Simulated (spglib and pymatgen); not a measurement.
**Rb₂YTlF₆ structure problem**

```cif
data_F24Rb8Tl4Y4
_chemical_formula_sum 'Rb8 Y4 Tl4 F24'
_space_group_name_H-M_alt 'Fm-3m'
_space_group_IT_number 225
_space_group_name_Hall '-F 4 2 3'
_cell_length_a 9.71980
_cell_length_b 9.71980
_cell_length_c 9.71980
_cell_angle_alpha 90.000
_cell_angle_beta 90.000
_cell_angle_gamma 90.000
loop_
_atom_site_label
_atom_site_type_symbol
_atom_site_symmetry_multiplicity
_atom_site_Wyckoff_symbol
_atom_site_fract_x
_atom_site_fract_y
_atom_site_fract_z
_atom_site_occupancy
Rb1 Rb 8 c 0.25000 0.25000 0.25000 1
Y1 Y 4 a 0.00000 0.00000 0.00000 1
Tl1 Tl 4 b 0.50000 0.50000 0.50000 1
F1 F 24 e 0.00000 0.00000 0.22501 1
```

Question: List the strongest reflections for neutron radiation (λ = 1.5401 Å).

Answer: Simulated powder pattern, neutron, λ = 1.5401 Å (kinematic, ideal powder, no thermal factors, coherent scattering alone; the 30 strongest lines at most, above 1 %, up to 2θ = 90°):

```tsv
2θ (°)	d (Å)	I/Imax (%)	hkl
15.77	5.612	3.2	(111)
18.23	4.860	20	(200)
25.90	3.436	42	(220)
30.47	2.931	1.0	(311)
31.86	2.806	40	(222)
36.95	2.430	100	(400)
40.40	2.230	7.9	(331)
41.50	2.173	12	(420)
45.68	1.984	24	(422)
48.62	1.871	13	(511)+(333)
53.25	1.718	99	(440)
55.90	1.643	1.3	(531)
56.76	1.620	8.9	(442)+(600)
60.14	1.537	27	(620)
63.41	1.465	28	(622)
66.58	1.403	44	(444)
68.91	1.361	12	(551)+(711)
69.68	1.348	9.5	(640)
72.72	1.299	35	(642)
74.97	1.265	17	(731)+(553)
78.66	1.215	25	(800)
80.85	1.187	14	(733)
81.58	1.179	7.2	(644)+(820)
84.48	1.145	17	(660)+(822)
86.65	1.122	5.1	(555)+(751)
87.37	1.115	13	(662)
```

Coordinates from mp-1113925 of the Materials Project (computed, not measured). By spglib and pymatgen, symprec 0.01 Å.
